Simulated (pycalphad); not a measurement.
An equivalent pycalphad script:

```python
from pycalphad import Database, equilibrium, calculate, variables as v
import numpy as np
db = Database('COST507.tdb')
comps = ['TI', 'AL', 'VA']
phases = ['AL11TI5', 'AL2TI', 'AL3M_D022', 'ALM_D019', 'ALTI', 'BCC_A2', 'FCC_A1', 'HCP_A3', 'LIQUID']
eq = equilibrium(db, comps, phases, {v.X('AL'): 0.504, v.T: np.arange(2600, 499, -40), v.P: 101325, v.N: 1}, output=['HM', 'SM'])
```

CALPHAD calculation (pycalphad, COST 507 light-alloy database (1999)), 1 atm. The database dates from 1999; later assessments differ in places, in temperatures and in the compounds included. Amounts are mole fractions of atoms. Diffusion is slow at the low end, where real alloys seldom reach equilibrium.

Results at three of the temperatures:

```
T = 2280.00 K, P = 101325 Pa, N = 1 mol of atoms
G = -173906 J/mol, H = 51493 J/mol, S = 98.86 J/(mol K)  (SER reference)
chemical potentials (J/mol): Ti -174996, Al -172834
phase             fraction      x(Ti)      x(Al)
LIQUID              1.0000     0.4960     0.5040
```

```
T = 960.00 K, P = 101325 Pa, N = 1 mol of atoms
G = -71715 J/mol, H = -20113 J/mol, S = 53.75 J/(mol K)  (SER reference)
chemical potentials (J/mol): Ti -61243, Al -82021
phase             fraction      x(Ti)      x(Al)
ALTI                1.0000     0.4960     0.5040
```

```
T = 640.00 K, P = 101325 Pa, N = 1 mol of atoms
G = -56552 J/mol, H = -30599 J/mol, S = 40.55 J/(mol K)  (SER reference)
chemical potentials (J/mol): Ti -43259, Al -69634
phase             fraction      x(Ti)      x(Al)
ALTI                1.0000     0.4960     0.5040
```

Changes of the phase set, refined by bisection:

```tsv
T (°C)	phases above	phases below
1510.4	liquid	bcc + liquid
1502.7	bcc + liquid	hcp + liquid
1441 ± 1	hcp + liquid	ALTI + hcp
1291.6	ALTI + hcp	ALTI
```

Database names, with the compositions (at.%) that they take in these runs: ALTI: Al 50-53 Ti 47-50.
